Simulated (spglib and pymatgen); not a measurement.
## Hf9CoRe4: one structure

An unreduced description of a crystal follows.

```
Hf9CoRe4
1.0
    8.56554     0.00000     8.47805
  -12.84831     7.41798     0.00000
  -12.84831     7.41798     8.47805
Co Hf Re
2 18 8
Direct
  0.90354   0.09285   0.23682
  0.90354   0.92618   0.73682
  0.90354   0.15133   0.04465
  0.52647   0.96441   0.11388
  0.90354   0.71854   0.73682
  0.50248   0.06559   0.33004
  0.90354   0.25204   0.54465
  0.50248   0.44993   0.94570
  0.90354   0.86770   0.92899
  0.50248   0.36594   0.83004
  0.30459   0.56910   0.02793
  0.28060   0.09560   0.35975
  0.50248   0.75028   0.44570
  0.90354   0.30049   0.23682
  0.30459   0.26875   0.52793
  0.90354   0.76699   0.42899
  0.30459   0.95344   0.64359
  0.30459   0.65309   0.14359
  0.52647   0.92343   0.61388
  0.28060   0.05462   0.85975
  0.90354   0.50951   0.48682
  0.57124   0.70569   0.06911
  0.23583   0.31334   0.90452
  0.90354   0.64875   0.23682
  0.90354   0.37028   0.73682
  0.90354   0.00951   0.98682
  0.57124   0.31645   0.56911
  0.23583   0.70258   0.40452
```

What is the symmetry of this crystal? Give space group, standard cell and sites.

Hexagonal, point group 6/mmm, Pearson symbol hP28; the primitive cell holds 28 atoms. Sites, in one of the equivalent choices of origin:

Space group P6₃/mmc (No. 194); a = 8.5655 Å, b = 8.5655 Å, c = 8.4780 Å, α = 90.00°, β = 90.00°, γ = 120.00°

```
atom  site  symmetry       x       y       z
----  ----  --------  ------  ------  ------
Hf     12k       .m.  0.1996  0.3993  0.0578
Hf      6h       mm2  0.5410  0.0820  0.2500
Co      2c      -6m2  0.3333  0.6667  0.2500
Re      6h       mm2  0.2215  0.1108  0.2500
Re      2a      -3m.  0.0000  0.0000  0.0000
```

Structure: Materials Project mp-1193334, relaxed with DFT. Analysis: spglib and pymatgen, 0.01 Å.
